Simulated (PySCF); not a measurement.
FSi, SMILES F[Si] (connectivity only; charge and spin as stated), charge +1, multiplicity 1. Atoms are numbered in the order given.

```xyz
2

Si     0.0000     0.0000    -0.6036
F      0.0000     0.0000     0.9389
```
Charge +1, spin multiplicity 1.

Geometry: B3LYP-D3(BJ)/def2-TZVPD.

Two levels are set side by side: PBE/pcSseg-2 (PySCF) and HF/pcSseg-2 (PySCF). GIAO shifts against CFCl3 (¹⁹F), TMS (²⁹Si) at the same level; non-relativistic, no solvent, atoms listed together averaged. Differences are taken from unrounded values.

```
quantity                  HF     PBE  PBE minus HF
--------------------  ------  ------  ------------
δ(²⁹Si) of Si1 (ppm)  -104.8  -107.5          -2.7
δ(¹⁹F) of F2 (ppm)     125.2   118.7          -6.4
```

Rough cost on one machine, each run with all the roots and properties that it gave: HF against PBE about 1/2.
